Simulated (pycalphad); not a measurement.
All values are pycalphad results on the COST 507 light-alloy database (1999) (1 atm), not direct measurements. The database dates from 1999; later assessments differ in places, in temperatures and in the compounds included. Phase fractions are per mole of atoms. Kinetics are ignored, which matters at the lower temperatures.

Q: Give the equilibrium state of W-15.55Al (wt.%) at 2225 K.

A: 
```
T = 2225.00 K, P = 101325 Pa, N = 1 mol of atoms
G = -148115 J/mol, H = 63697 J/mol, S = 95.20 J/(mol K)  (SER reference)
chemical potentials (J/mol): W -140506, Al -154180
phase             fraction       x(W)      x(Al)
LIQUID              0.7451     0.2784     0.7216
BCC_A2              0.2549     0.9264     0.0736
```

Q: Give the equilibrium state of W-15.55Al (wt.%) at 500 K.

A: AL4W, fraction 0.687, with 37.0 Al wt.%; bcc, fraction 0.313, with 0.35 Al wt.%.

Database names, with the compositions (at.%) that they take in these runs: AL4W: Al 80 W 20. BCC_A2 is bcc.
